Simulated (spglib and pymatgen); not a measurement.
# Nb4GaSe8 in F-43m

```cif
data_Ga4Nb16Se32
_chemical_formula_sum 'Nb16 Ga4 Se32'
_space_group_name_H-M_alt 'F-43m'
_space_group_IT_number 216
_space_group_name_Hall 'F -4 2 3'
_cell_length_a 10.51145
_cell_length_b 10.51145
_cell_length_c 10.51145
_cell_angle_alpha 90.000
_cell_angle_beta 90.000
_cell_angle_gamma 90.000
loop_
_atom_site_label
_atom_site_type_symbol
_atom_site_symmetry_multiplicity
_atom_site_Wyckoff_symbol
_atom_site_fract_x
_atom_site_fract_y
_atom_site_fract_z
_atom_site_occupancy
Nb1 Nb 16 e 0.85285 0.85285 0.85285 1
Ga1 Ga 4 c 0.25000 0.25000 0.25000 1
Se1 Se 16 e 0.11606 0.11606 0.11606 1
Se2 Se 16 e 0.61546 0.61546 0.61546 1
```

Problem. Decompose the zone-centre vibrations into irreducible representations and say which are IR or Raman active.

Solution. Point group -43m, 13 atoms in the primitive cell, 39 modes. Γ = 3A1 + 3E + 3T1 + 7T2. Acoustic: T2. IR active: 6T2. Raman active: 3A1 + 3E + 6T2. Silent: 3T1. (Labels as in phonopy's character tables, standard setting.)

Problem. Can this crystal be polar, piezoelectric or chiral, and how many independent tensor components has it?

Solution. 
| Item | Value |
|---|---|
| Point group | -43m |
| Centre of inversion | no |
| Chiral (Sohncke) group | no |
| Spontaneous polarisation | forbidden |
| Dielectric tensor | 1 independent; non-zero ε11, ε22, ε33 |
| Piezoelectric tensor | 1 independent; non-zero d14, d25, d36 |
| Elastic tensor | 3 independent; non-zero C11, C12, C13, C22, C23, C33, C44, C55, C66 |

(Cartesian frame: a along x, b in the xy plane; Voigt indices.)

Structure: Materials Project mp-15208, relaxed with DFT. Worked out with spglib and pymatgen to 0.01 Å.
